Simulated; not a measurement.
DFT, PBE, plane waves, the program's default PAW files: unreconstructed Si(100) slab of 12 layers, 1x1, atoms displaced (Si12), unrelaxed, 12 atoms. Basis and mesh were picked for this test and aren't claimed converged.

```
Item                                                      Result
------------------------------  --------------------------------
cell                            3.84, 3.84, 34.94 Å; 90, 90, 90°
distance to the nearest atom                      2.25 to 2.35 Å
task                                                single point
k mesh                                                     6×6×1
hamiltonian.xc                                               pbe
kind of files                                                paw
scf.occupations.method                               fermi_dirac
scf.occupations.width                                     0.1 eV
scf.initial_density.chi_scale                                0.1
output.forces                                               true
binding of workers (--pin)                                   off
k-point pools (--kpoint-pools)                                 1
memory maximum (--max-ram)                                  8GiB
accuracy                                        medium (default)
basis.precision                                   auto (default)
basis.xc_grid                                        2 (default)
scf.eigensolver.kind                              auto (default)
scf.convergence.dr2_threshold                    1e-07 (default)
scf.lower_state_search                           light (default)
k-points after symmetry                                       20
bands at the start                                            36
electrons                                                     48
plane waves at Γ                                           10077
cutoff (eV)                                                  420
FFT grid                                               27×27×240
symmetry operations                                            1
```

One run each.

All on 4 threads. Base settings, kept where nothing else is said: scf.mixing.algorithm = auto (default), scf.mixing.preconditioner = auto (default), scf.algorithm = auto (default) (scf.mixing.beta, scf.mixing.ndim, scf.mixing.q_tf not set). The settings tried:…
- scf.mixing.preconditioner = kerker
- scf.mixing.algorithm = broyden, scf.mixing.preconditioner = kerker, scf.mixing.q_tf = 1.5 1/Å
- scf.mixing.algorithm = broyden, scf.mixing.beta = 1
- scf.mixing.algorithm = broyden, scf.mixing.beta = 0.7
- scf.mixing.algorithm = anderson
- scf.mixing.preconditioner = ldos
- scf.mixing.algorithm = broyden, scf.mixing.preconditioner = none
- scf.mixing.algorithm = broyden
- scf.mixing.ndim = 4
- scf.mixing.ndim = 16
- scf.mixing.algorithm = broyden, scf.mixing.preconditioner = kerker, scf.mixing.q_tf = 0.5 1/Å
- the base settings
- scf.mixing.preconditioner = none
- scf.mixing.algorithm = msr1
- scf.mixing.algorithm = anderson, scf.mixing.ndim = 1
- scf.mixing.algorithm = anderson, scf.mixing.ndim = 4
- scf.mixing.algorithm = broyden, scf.mixing.beta = 0.3
- scf.mixing.algorithm = broyden, scf.mixing.beta = 0.1
- scf.algorithm = direct_min
- scf.mixing.algorithm = anderson, scf.mixing.ndim = 16
- scf.mixing.algorithm = broyden, scf.mixing.preconditioner = kerker
- scf.mixing.preconditioner = local_kerker
- scf.mixing.preconditioner = kerker_dos

Q: Name the extremes by SCF iterations (all cycles of the run, searches included): fewest, most, and any that don't converge.

A: Fewest SCF iterations (all cycles of the run, searches included), with those close behind: scf.algorithm = direct_min (7); the base settings (10); scf.mixing.algorithm = msr1 (10); scf.mixing.algorithm = broyden (10); scf.mixing.algorithm = anderson (10); scf.mixing.preconditioner = ldos (10); scf.mixing.algorithm = broyden, scf.mixing.beta = 0.7 (10); scf.mixing.algorithm = broyden, scf.mixing.beta = 1 (10); scf.mixing.algorithm = anderson, scf.mixing.ndim = 16 (10); scf.mixing.ndim = 16 (10). Most among those that reach the base run's result: scf.mixing.algorithm = broyden, scf.mixing.preconditioner = kerker (41). All converged.

| setting | SCF iterations (all cycles of the run, searches included) | applications of H to a band | end |
|---|---|---|---|
| scf.algorithm = direct_min | 7 | 66178 | converged |
| the base settings | 10 | 17229 | converged |
| scf.mixing.algorithm = msr1 | 10 | 17229 | converged |
| scf.mixing.algorithm = broyden | 10 | 17551 | converged |
| scf.mixing.algorithm = anderson | 10 | 17648 | converged |
| scf.mixing.preconditioner = ldos | 10 | 17229 | converged |
| scf.mixing.algorithm = broyden, scf.mixing.beta = 0.7 | 10 | 16580 | converged |
| scf.mixing.algorithm = broyden, scf.mixing.beta = 1 | 10 | 17551 | converged |
| scf.mixing.algorithm = anderson, scf.mixing.ndim = 16 | 10 | 17648 | converged |
| scf.mixing.ndim = 16 | 10 | 17233 | converged |
| scf.mixing.algorithm = anderson, scf.mixing.ndim = 4 | 11 | 18410 | converged |
| scf.mixing.ndim = 4 | 11 | 18579 | converged |
| scf.mixing.algorithm = broyden, scf.mixing.beta = 0.3 | 13 | 18604 | converged |
| scf.mixing.algorithm = broyden, scf.mixing.preconditioner = kerker, scf.mixing.q_tf = 0.5 1/Å | 16 | 21454 | converged |
| scf.mixing.algorithm = broyden, scf.mixing.beta = 0.1 | 17 | 24321 | converged |
| scf.mixing.preconditioner = local_kerker | 18 | 21955 | converged |
| scf.mixing.algorithm = broyden, scf.mixing.preconditioner = none | 18 | 29982 | converged |
| scf.mixing.preconditioner = none | 21 | 29974 | converged |
| scf.mixing.preconditioner = kerker_dos | 23 | 24675 | converged |
| scf.mixing.preconditioner = kerker | 27 | 27532 | converged |
| scf.mixing.algorithm = broyden, scf.mixing.preconditioner = kerker, scf.mixing.q_tf = 1.5 1/Å | 28 | 29141 | converged |
| scf.mixing.algorithm = anderson, scf.mixing.ndim = 1 | 36 | 102410 | converged |
| scf.mixing.algorithm = broyden, scf.mixing.preconditioner = kerker | 41 | 38846 | converged |

An iteration's cost differs between solvers, so these counts don't give the time.

Keys are those of the program.
